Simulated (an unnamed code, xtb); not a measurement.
One start relaxed at several levels (xtb for GFN2-xTB, else the unnamed code in def2-TZVP; the unnamed code runs restricted): [C4H9Si]+ (intended: bonds 1 C–C, 9 C–H, 3 C–Si), positions of Si3 and C5 exchanged.

```xyz
14

C      0.4161     1.5811    -1.8739
C     -0.4858     1.1232    -1.0056
Si     1.3344    -1.3337     0.1183
C     -1.3582    -0.3672     1.7013
C     -0.1626    -0.2075     0.2620
H      1.4292     1.2169    -1.9202
H      0.1646     2.3612    -2.5788
H     -1.4817     1.5558    -1.0202
H     -1.7959    -1.3626     1.7502
H     -0.8535    -0.2019     2.6534
H     -2.1760     0.3507     1.6370
H      2.2185    -0.8784     0.5670
H      1.5794    -1.5554    -0.9201
H      1.1716    -2.2822     0.6295
```
Charge +1, spin multiplicity 1.

Bonds are judged by distance (1.2 times the sum of covalent radii, 1.32 for bridging hydrogen, 1.5 where pieces are held stiffly; atoms across a flat four-ring of two O, N, S or halogen bridges, and doubly bridged s-block atoms, are not joined).

| level | first stationary point | lowering from it (kcal/mol) | final structure | point group | C–C bonds (Å) | C–Si bonds (Å) | C–H bonds (Å) | lowest mode (cm⁻¹) | rough cost (core-s, shared machine) |
|---|---|---|---|---|---|---|---|---|---|
| GFN2-xTB | minimum | 0.0 | C=C[C+](C)[SiH3] | C1 | 1.351 to 1.446 | 1.943 | 1.079 to 1.099 | 47 | - |
| PBE | minimum | 0.0 | C=C[C+](C)[SiH3] | C1 | 1.367 to 1.467 | 1.926 | 1.092 to 1.117 | 84 | 600 |
| PBE0 | minimum | 0.0 | C=C[C+](C)[SiH3] | C1 | 1.357 to 1.461 | 1.922 | 1.085 to 1.108 | 88 | 1000 |

GFN2-xTB: Another start of this set ends 22.5 kcal/mol lower at this level (the intended structure, bonds 1 C–C, 9 C–H, 3 C–Si; Cs).
PBE: Another start of this set ends 40.1 kcal/mol lower at this level (the intended structure, bonds 1 C–C, 9 C–H, 3 C–Si; C1).
PBE0: Another start of this set ends 41.7 kcal/mol lower at this level (the intended structure, bonds 1 C–C, 9 C–H, 3 C–Si; C1).
